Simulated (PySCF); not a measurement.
Gas-phase reaction: 2 B(CH₃)₃ + C₆H₆ → 2 B + 6 C₂H₄

Computed with PySCF and rigid-rotor harmonic-oscillator thermochemistry at 1 bar. † marks an energy on the PBE0/def2-TZVP geometry and frequencies. MP2 and CCSD(T) freeze the core. Open shells (unrestricted): B (multiplicity 2, electronic degeneracy 6); the rest are closed-shell singlets. Spin-orbit splitting is ignored; it lowers the true energy and changes the entropy of B. Methyl groups turn as free rotors in B(CH₃)₃. MP2 isn't extrapolated to the basis-set limit; its ΔH°(298 K) is 1718.9 kJ in def2-SVP and 1698.5 kJ in def2-TZVPP. CCSD(T) isn't extrapolated to the basis-set limit. The harmonic model lacks anharmonicity and excited electronic states, which grow with temperature; levels with a mode under 35 cm⁻¹ are left out.

ΔH° and ΔS° at 298 K: BLYP/def2-TZVP† 1506 kJ, 717 J/K; CCSD(T)/def2-SVP† 1577 kJ, 717 J/K; HF/def2-TZVP† 1347 kJ, 717 J/K; M06-2X/def2-TZVP† 1658 kJ, 717 J/K; MP2/def2-TZVPP† 1698 kJ, 717 J/K.

Question: With the heat capacities included, give log10 K (1 bar) at 800, 1000, 1400, 1800, 2000 K from BLYP/def2-TZVP†, CCSD(T)/def2-SVP†, HF/def2-TZVP†, M06-2X/def2-TZVP†, MP2/def2-TZVPP†.

Answer: 
```
T (K)  BLYP/def2-TZVP†  CCSD(T)/def2-SVP†  HF/def2-TZVP†  M06-2X/def2-TZVP†  MP2/def2-TZVPP†
-----  ---------------  -----------------  -------------  -----------------  ---------------
800              -60.7              -65.3          -50.3              -70.7            -73.3
1000             -41.1              -44.8          -32.8              -49.1            -51.2
1400             -18.8              -21.4          -12.9              -24.5            -26.0
1800              -6.5               -8.6           -1.9              -10.9            -12.1
2000              -2.2               -4.1            1.9               -6.2             -7.3
```
